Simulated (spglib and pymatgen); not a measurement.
**Ta4NiP in P4/mcc**

Space group P4/mcc (No. 124); a = b = 6.159 Å, c = 4.973 Å, α = β = γ = 90.00°

```tsv
atom	site	symmetry	x	y	z
Ta	8m	m..	0.3378	0.1626	0.0000
Ni	2a	422	0.0000	0.0000	0.2500
P	2c	422	0.5000	0.5000	0.2500
```

In the conventional cell, repeated periodically, the P atom at (0.5000, 0.5000, 0.2500) of the first cell is removed; no atom relaxes.

Problem. Give the symmetry of the changed crystal and its independent sites.

Solution. Tetragonal, point group 422 (order 8, from 16), Pearson symbol tP11. Sites in one of the equivalent settings:

Space group P422 (No. 89); a = 6.159 Å, b = 6.159 Å, c = 4.973 Å, α = 90.00°, β = 90.00°, γ = 90.00°

```
atom  site  symmetry       x       y       z
----  ----  --------  ------  ------  ------
Ta      8p         1  0.1626  0.3378  0.2500
Ni      1a       422  0.0000  0.0000  0.0000
Ni      1b       422  0.0000  0.0000  0.5000
P       1d       422  0.5000  0.5000  0.5000
```

Coordinates from mp-1103001 of the Materials Project (computed, not measured). (spglib and pymatgen; tolerance 0.01 Å.)
